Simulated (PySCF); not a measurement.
Gas-phase reaction: WO₂Cl₂ + 4 HCl → WCl₆ + 2 H₂O

Method: PySCF energies (xtb for GFN2) plus ideal-gas RRHO corrections (1 bar). † marks an energy on the PBE0/def2-TZVP geometry and frequencies; other levels use their own. MP2 freezes the core. All species are closed-shell singlets. B3LYP is the form with VWN-RPA correlation. W: scalar-relativistic def2 core potential, no spin-orbit coupling. MP2 isn't extrapolated to the basis-set limit.

```tsv
level	ΔH°(298 K), kJ
B3LYP/def2-TZVP†	64
GFN2-xTB	-408
HF/def2-TZVP†	122
MP2/def2-SVP†	(withheld)
PBE/def2-SVP	(withheld)
PBE/def2-TZVP†	18
PBE0/def2-QZVP†	13
PBE0/def2-SVP†	17
PBE0/def2-TZVP	20
LDA/def2-TZVP†	(withheld)
ωB97X-V/def2-TZVP†	(withheld)
```

Task: Fill in the missing entries.

Result: 
- MP2/def2-SVP†, ΔH°(298 K), kJ: 115
- PBE/def2-SVP, ΔH°(298 K), kJ: 12
- LDA/def2-TZVP†, ΔH°(298 K), kJ: -81
- ωB97X-V/def2-TZVP†, ΔH°(298 K), kJ: 64
